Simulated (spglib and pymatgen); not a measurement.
Sm$_{2}$BiO$_{2}$: tetragonal, a = 3.9529 Å, b = 3.9529 Å, c = 13.7742 Å, α = 90.00°, β = 90.00°, γ = 90.00°.

Q: Give the spacings of the planes (0 3 -1) and (0 3 -2) and the angle between them.

A: d(0 3 -1) = 1.312 Å, d(0 3 -2) = 1.294 Å, angle between normals 5.4°; both lie in the zone [-1 0 0].

Q: Compute d for (0 3 -1) and (0 -1 3) and their interplanar angle.

A: d(0 3 -1) = 1.312 Å, d(0 -1 3) = 2.996 Å, angle between normals 144.7°; both lie in the zone [100].

Q: Give the spacings of the planes (3 0 -1) and (-1 3 2) and the angle between them.

A: d(3 0 -1) = 1.312 Å, d(-1 3 2) = 1.230 Å, angle between normals 109.1°; both lie in the zone [3 -5 9].

The structure is the DFT-relaxed one (GGA, GGA+U or r2SCAN) of Materials Project entry mp-1068843. (spglib and pymatgen; tolerance 0.01 Å.)
